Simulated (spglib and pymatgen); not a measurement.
CaIn: one structure

This cell was written in a non-standard basis with a shifted origin.

```cif
data_Ca4In4
_chemical_formula_sum 'Ca4 In4'
_space_group_name_H-M_alt 'P 1'
_space_group_IT_number 1
_cell_length_a 12.35904
_cell_length_b 6.68951
_cell_length_c 6.68951
_cell_angle_alpha 113.370
_cell_angle_beta 150.207
_cell_angle_gamma 57.230
loop_
_space_group_symop_operation_xyz
  'x, y, z'
loop_
_atom_site_label
_atom_site_type_symbol
_atom_site_fract_x
_atom_site_fract_y
_atom_site_fract_z
_atom_site_occupancy
Ca1 Ca 0.87069 0.57840 0.48676 1
Ca2 Ca 0.82749 0.12160 0.90036 1
Ca3 Ca 0.41389 0.53520 0.07316 1
Ca4 Ca 0.37069 0.07840 0.48676 1
In1 In 0.33746 0.61163 0.48676 1
In2 In 0.90392 0.04517 0.48676 1
In3 In 0.90392 0.61163 0.05322 1
In4 In 0.33746 0.04517 0.92030 1
```

Task: Determine the space group and list the independent atoms.

Result: Tetragonal, point group 4/mmm, Pearson symbol tI16; the primitive cell holds 8 atoms. Sites, in one of the equivalent choices of origin:

Space group I4/mmm (No. 139); a = b = 7.3483 Å, c = 8.4263 Å, α = β = γ = 90.00°

```tsv
atom	site	symmetry	x	y	z
Ca	4d	-4m2	0.0000	0.5000	0.2500
Ca	4e	4mm	0.0000	0.0000	0.2932
In	8h	m.2m	0.2168	0.2168	0.0000
```

Structure: Materials Project mp-21187, relaxed with DFT. Analysis: spglib and pymatgen, 0.01 Å.
